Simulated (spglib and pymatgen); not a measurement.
A powder of Dy4CdRh is cubic.

Simulated powder pattern, Mo Kα, λ = 0.71073 Å (kinematic, ideal powder, no thermal factors, no anomalous dispersion; the 18 strongest lines at most, above 1 %, up to 2θ = 45°):

```tsv
2θ (°)	I/Imax (%)
13.15	25
14.79	51
15.69	100
17.09	31
17.88	6.7
21.63	6.8
23.28	9.1
24.83	12
25.76	54
26.30	15
30.30	18
31.08	8.7
31.54	11
36.75	10.0
37.15	16
37.80	15
42.11	5.9
43.62	5.7
```

Question: Index the lines and give the lattice centring and cell parameters.

Answer: Centring F, a = 13.527 Å, b = 13.527 Å, c = 13.527 Å, α = 90.00°, β = 90.00°, γ = 90.00°. Lines: 13.15° (331), 14.79° (422), 15.69° (511)+(333), 17.09° (440), 17.88° (531), 21.63° (551)+(711), 23.28° (731)+(553), 24.83° (733), 25.76° (660)+(822), 26.30° (555)+(751), 30.30° (933)+(755), 31.08° (10 2 0)+(862), 31.54° (951)+(773), 36.75° (884)+(12 0 0), 37.15° (11 5 1)+(777), 37.80° (10 6 4)+(12 2 2), 42.11° (13 3 3)+(995), 43.62° (10 10 0)+(14 2 0). The structure behind the pattern has space group F-43m (No. 216); the lines alone need not fix it.

The structure is the DFT-relaxed one (GGA, GGA+U or r2SCAN) of Materials Project entry mp-570768. Analysis: spglib and pymatgen, 0.01 Å.
